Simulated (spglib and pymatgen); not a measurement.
DyBr3 in P6₃/mmc

Space group P6₃/mmc (No. 194); a = 9.972 Å, b = 9.972 Å, c = 3.736 Å, α = 90.00°, β = 90.00°, γ = 120.00°

```
atom  site  symmetry       x       y       z
----  ----  --------  ------  ------  ------
Dy      2d      -6m2  0.6667  0.3333  0.2500
Br      6h       mm2  0.2115  0.4230  0.2500
```

All Br atoms are moved by 0.15 Å along [010], the rest is kept.

Problem. Which space group has the crystal after this change?

Solution. Orthorhombic, point group mm2 (order 4, from 24), Pearson symbol oS16. Sites in one of the equivalent settings:

Space group Ama2 (No. 40); a = 3.7362 Å, b = 17.2724 Å, c = 9.9723 Å, α = β = γ = 90.00°

```csv
atom,site,symmetry,x,y,z
Dy,4b,m..,0.2500,0.3333,0.0000
Br,4b,m..,0.2500,0.1058,0.3323
Br,4b,m..,0.2500,0.1058,0.6978
Br,4b,m..,0.7500,0.2115,0.0150
```

Structure: Materials Project mp-864982, relaxed with DFT. By spglib and pymatgen, symprec 0.01 Å.
